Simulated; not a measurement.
**A failed many-body run on Si2As4W (monolayer)**

A first try at the G0W0 gap of Si2As4W (monolayer), what the program said, and an input that works.

Main program and level: unnamed code; G0W0 on LDA, plane waves, PAW; PAW set soft_1.

## (1) Starting point

The cell holds 7 atoms: 1 W, 4 As and 2 Si. Its edges and angles: a = 3.552 Å, b = 3.552 Å, c = 42.800 Å, α = 90.0°, β = 90.0°, γ = 120.0°. Vacuum lies along c.

The structure was relaxed with LDA. The runs that relaxed it are not among those shown. Spin-orbit coupling is left out unless a step names it. The Coulomb interaction is cut off across the vacuum.

## (2) First try

Contents of input.yaml:

```yaml
crystal:
  lattice:
    - [3.5515699494, 0.0, 0.0]
    - [-1.7757849747, 3.0757497995, 0.0]
    - [0.0, 0.0, 42.8]
  atoms:
    - { symbol: W, position: [0.0, 0.0, 0.5] }
    - { symbol: As, position: [0.3333333333, 0.6666666667, 0.5345136757] }
    - { symbol: As, position: [0.3333333333, 0.6666666667, 0.4654863243] }
    - { symbol: Si, position: [0.3333333333, 0.6666666667, 0.5886517272] }
    - { symbol: Si, position: [0.3333333333, 0.6666666667, 0.4113482728] }
    - { symbol: As, position: [0.6666666667, 0.3333333333, 0.6143724848] }
    - { symbol: As, position: [0.6666666667, 0.3333333333, 0.3856275152] }
  periodic: [true, true, false]
kpoints:
  mp_grid: { grid: [3, 3, 1] }
hamiltonian:
  xc: lda
  pseudopotentials: { kind: paw, paw: { folder: soft_1 }, xc_functional: pbe }
scf:
  occupations: { method: fermi_dirac, width: 2.0 }
gw:
  n_empty_bands: 493
  ecut_chi: 60
  qp_bands: [v2, c2]
  qp_kpoints: band_edges
  screening: { model: contour_deformation }
```

Run with:

```
$ dft run input.yaml --threads 4 --pin off --max-ram 17510MiB --backend cpu --events-out ev --progress --plain --runs-dir out
```

Numbers of over 12 decimals in the logs are rounded to 6 here.

The log of the run:

```text
band count auto-derived: 234 (N_el = 82.0; filled up to band 41; 50 by the electrons, moments and atoms)
Engine: dft, aarch64-unknown-linux-gnu
Pseudopotentials: kind: paw
Pseudopotential: W, paw, valence charge 14, recommended cutoff 420 eV (normal), soft_1/W.paw
Pseudopotential: As, paw, valence charge 15, recommended cutoff 420 eV (normal), soft_1/As.paw
Pseudopotential: Si, paw, valence charge 4, recommended cutoff 420 eV (normal), soft_1/Si.paw
Functional definition: SPW92
  exchange = slater_x
  correlation = pw_c
Crystal: 7 atoms, lattice volume = 467.536 Å³
Basis set: ecut = 420 eV, 9017 PW (Γ)
Bands: 234, of which v1, the nominal top of the filled ones, is band 41 counted from 1 (40 counted from 0)
Symmetry: 12 space group operations
Space group: P-6m2 (ITA 187), of the structure as read, at distance tolerance 7.8e-5 Å
k-points: 3 of 9 (time reversal used)
Non-local potential: W, projectors of the file, l = 0: 3, l = 1: 2, l = 2: 2, l = 3: 1
Non-local potential: As, projectors of the file, l = 0: 2, l = 1: 2, l = 2: 3, l = 3: 1
Non-local potential: Si, projectors of the file, l = 0: 2, l = 1: 2, l = 2: 1
PAW form: soft (Blöchl's): semilocal exchange-correlation on the pseudo side does not see the compensation charge
PAW frozen core: W, regenerated for the run's functional, and the local potential with it (the file was generated under x = pbe(κ = 0.804, μ = 0.219515), c = pbe(β = 0.066725))
PAW frozen core: As, regenerated for the run's functional, and the local potential with it (the file was generated under x = pbe(κ = 0.804, μ = 0.219515), c = pbe(β = 0.066725))
PAW frozen core: Si, regenerated for the run's functional, and the local potential with it (the file was generated under x = pbe(κ = 0.804, μ = 0.219515), c = pbe(β = 0.066725))
PAW one-centre angular grid: W, 590 points (default); XC on 64 Gauss nodes
PAW one-centre angular grid: As, 590 points (default); XC on 64 Gauss nodes
PAW one-centre angular grid: Si, 110 points (default); XC on 64 Gauss nodes
Initial density: superposition of atomic densities (neutral atoms: chi_scale 0, normalization atom)
Initial wavefunctions: pseudopotential atomic-orbital guess
Functional: x = slater, c = lda
SCF iter   1: F=—  HF=-30464.295333 eV  |F-HF|=—  |Δ(HF+E_count)|=         —  Δρ=1.45e-2  dr2=2.88e0  ethr=3.10e-3  ⟨swp⟩=16.0  Hψ=6427  notcnv=0
preconditioner: auto → LDOS  [metal: Δε(μ)=0.355 eV  Ē_g=28.685 eV  σ=2.000 eV  W_gap=0.04  n_scr=26 (ndim 8)  ℏωp=10.0 eV  f_vac=0.680  D(μ)=3.54/eV (n_scr^D=14)  β→1.0]
SCF iter   2: F=—  HF=-30463.943096 eV  |F-HF|=—  |Δ(HF+E_count)|=   3.52e-1  Δρ=4.48e-3  dr2=4.32e-1  ethr=3.10e-3  ⟨swp⟩=1.0  Hψ=810  notcnv=0
SCF iter   3: F=—  HF=-30463.880500 eV  |F-HF|=—  |Δ(HF+E_count)|=   6.26e-2  Δρ=1.87e-3  dr2=4.51e-2  ethr=5.27e-4  ⟨swp⟩=2.0  Hψ=881  notcnv=0
SCF iter   4: F=—  HF=-30463.864685 eV  |F-HF|=—  |Δ(HF+E_count)|=   1.58e-2  Δρ=4.16e-4  dr2=2.54e-3  ethr=5.50e-5  ⟨swp⟩=2.3  Hψ=1272  notcnv=0
SCF iter   5: F=—  HF=-30463.863912 eV  |F-HF|=—  |Δ(HF+E_count)|=   7.73e-4  Δρ=1.28e-4  dr2=2.86e-4  ethr=3.10e-6  ⟨swp⟩=2.3  Hψ=945  notcnv=0
SCF iter   6: F=—  HF=-30463.863852 eV  |F-HF|=—  |Δ(HF+E_count)|=   6.00e-5  Δρ=1.52e-5  dr2=6.73e-6  ethr=3.49e-7  ⟨swp⟩=2.0  Hψ=1061  notcnv=0
SCF iter   7: F=—  HF=-30463.863851 eV  |F-HF|=—  |Δ(HF+E_count)|=   7.07e-7  Δρ=4.87e-6  dr2=1.73e-7  ethr=8.20e-9  ⟨swp⟩=4.0  Hψ=1567  notcnv=0
SCF iter   8: F=-30463.863851 eV  HF=-30463.863851 eV  |F-HF|=2.16e-9  |Δ(HF+E_count)|=   3.84e-7  Δρ=8.23e-7  dr2=6.95e-9  ethr=1.22e-10  ⟨swp⟩=22.3  Hψ=6357  notcnv=0
Error: refused after 8 iterations: slab_electrons_in_vacuum = 1.33e-3 (threshold 1.00e-6); electrons that its smearing lays highest leave the slab for the vacuum on both its sides, from a quarter of the vector that does not repeat out to the cut: the least energy of a wave there at their k-point stands 19.1 eV under their level, and 1.33e-3 e/Å² of theirs stand a quarter out or further, so that the energy and levels can hang on that vector's length. Under a cutoff below the recommended one the basis itself can leave a density there or draw electrons out: first raise basis.ecutwfc. Narrow scf.occupations.width, or fill by another scf.occupations.method. [rest of the remark cut]
```

The job ended after 25 s (4 threads of Arm Neoverse V1, shared host; peak memory 1.3 GiB).

**Diagnosis.**

Residual by cycle:

cycle, log10 residual and a bar from the least value:
```
        1        0.5 ##############################
        2       -0.4 ###########################
        3       -1.3 ########################
        4       -2.6 ###################
        5       -3.5 ################
        6       -5.2 ##########
        7       -6.8 #####
        8       -8.2
```

The run ended with an error.

After 8 cycles the residual stands at 6.9e-9.

The program's message: “Error: refused after 8 iterations: slab_electrons_in_vacuum = 1.33e-3 (threshold 1.00e-6); electrons that its smearing lays highest leave the slab for the vacuum on both its sides, from a quarter of t …”

The fault: smeared occupations of electronvolts. A wide smearing fills conduction states and empties valence ones, so the start is no longer the insulator.

## (3) A better input

Now the one-shot GW correction: screening in the RPA, then the self-energy of the levels asked for. This step takes PAW set soft_1 files.

Edit input.yaml of step 2 so:

```diff
@@ -20,6 +20,6 @@
 scf:
-  occupations: { method: fermi_dirac, width: 2.0 }
+  occupations: { method: fixed }
 gw:
-  n_empty_bands: 493
-  ecut_chi: 60
+  n_empty_bands: 258
+  ecut_chi: 39.0
   qp_bands: [v2, c2]
```

The log of the run:

```text
[...]
Crystal: 7 atoms, lattice volume = 467.536 Å³
Basis set: ecut = 420 eV, 9017 PW (Γ)
Bands: 50, of which v1, the nominal top of the filled ones, is band 41 counted from 1 (40 counted from 0)
[... 1 set-up line left out ...]
[...]
k-points: 3 of 9 (time reversal used)
[...]
SCF iter   1: F=—  HF=-30442.863746 eV  |F-HF|=—  |Δ(HF+E_count)|=         —  Δρ=2.25e-2  dr2=4.02e0  ethr=3.10e-3  ⟨swp⟩=6.7  Hψ=644  notcnv=0  defer=17
[...]
SCF iter  11: F=-30441.846526 eV  HF=-30441.846526 eV  |F-HF|=2.53e-9  |Δ(HF+E_count)|=   4.57e-8  Δρ=1.44e-6  dr2=1.16e-8  ethr=1.22e-10  ⟨swp⟩=3.0  Hψ=360  notcnv=0
SCF 1 converged in 11 iterations: F = -30441.846526 eV  dr2 = 1.16e-8
[...]
NSCF: frozen V_eff on 3 k-points
G₀W₀ screening: q 1/3
[... further progress lines ...]
[...]
SCF converged after 11 iterations
Free energy (F): -30441.846526 eV
[...]
0    40     -5.6626   -17.3722     2.1577   -15.6327  0.6514    -5.2645    -5.2444  root
     0    41     -5.2886   -16.7369     1.0318   -16.3982  0.6726    -4.6290    -4.5953  root
     0    42     -2.4501    -9.3868    -4.9881   -15.0052  0.6439    -1.6257    -1.8199  root ?
     0    43     -2.4370    -9.6112    -5.0022   -15.2492  0.6417    -1.5938    -1.8012  root ?
     1    40     -6.2850   -18.4629     2.2113   -16.8418  0.6571    -5.7275    -5.6949  root
     1    41     -5.9953   -16.9777     1.3753   -16.1597  0.6576    -5.4648    -5.4379  root
     1    42     -3.6962   -10.1896    -3.8449   -14.4722  0.6716    -3.2092    -3.2585  root
     1    43     -3.5360    -8.1516    -4.1774   -12.7288  0.6582    -3.0875    -3.1362  root
     2    40     -6.8976   -15.4631     2.1672   -13.5627  0.6456    -6.6401    -6.6308  root
     2    41     -4.8005   -18.9170     1.1741   -18.5040  0.6635    -4.0779    -4.0393  root
     2    42     -4.3468   -14.0058    -3.9868   -18.5835  0.6561    -3.6458    -3.7560  root ?
     2    43     -3.7969   -11.9336    -3.7558   -16.1777  0.6889    -3.2444    -3.3086  root
[key lines of the parts left out:]
Fermi energy:    -4.800507 eV
```

Run time: 51 s. Hardware: 4 threads; peak memory 2.4 GiB.

This step gave:

```yaml
bands_summed: 299
plane_waves_in_the_screening_matrix: 241
q_points_in_the_mesh: 9
g0w0_gap_on_the_mesh: 0.2834 eV
k_of_the_valence_top: 0.3333, 0.3333, 0
k_of_the_conduction_bottom: 0.3333, 0.3333, 0
starting_gap_on_the_mesh: 0.4537 eV
z_at_the_valence_top: 0.6635
z_at_the_conduction_bottom: 0.6561
least_direct_g0w0_gap_on_the_computed_points: 0.2834 eV
```

The gap on the mesh goes from 0.45 eV to 0.28 eV, a correction of −0.17 eV. The program marks an edge row as in doubt. Between the two edge states, bare exchange in place of the xc potential would open the gap by 4.99 eV, and correlation takes back 5.16 eV.

## (4) What came out

```json
{
 "first try": "crashed after 25 s",
 "better run": "G0W0 gap on the mesh 0.28 eV (3×3×1 mesh, 258 empty bands, screening to 39 eV, PAW set soft_1 files)"
}
```

What this shows: The second run differs in: empty bands, screening cutoff (eV) and smearing (eV). Bands and cutoff are finite, so the gap is not at the basis limit. The miss can reach some tenths of an eV and take either sign; the mesh is an error of its own. Mesh or cutoff lie under what a gap needs, so these runs test behaviour and cost; their gaps are not to be quoted. The mesh in the plane is coarse for a sheet; gap and any exciton binding can still move on denser ones. The many-body steps are scalar-relativistic: spin-orbit coupling is not in them. The program marks a band-edge row as in doubt, so the gap is less sure than its digits.

[Paths, hosts, dates, memory and timing lines, banners, echoed tables and standing remarks are left out of the program output.]

[Logs are printed without paths, hosts, clocks, repeated set-up lines and the standing remarks that a program may print on its own settings, such as how far it seeks lower states.]

[Runs of the session that timed out or met a known fault of the program may be left out.]

[Cells called generated may have been cut or substituted from an entry of the Crystallography Open Database or the Materials Project.]

[Hosts, paths, dates, database ids (printed as entryN), source tags and the programs' standing remarks are cut or masked in the printed files.]
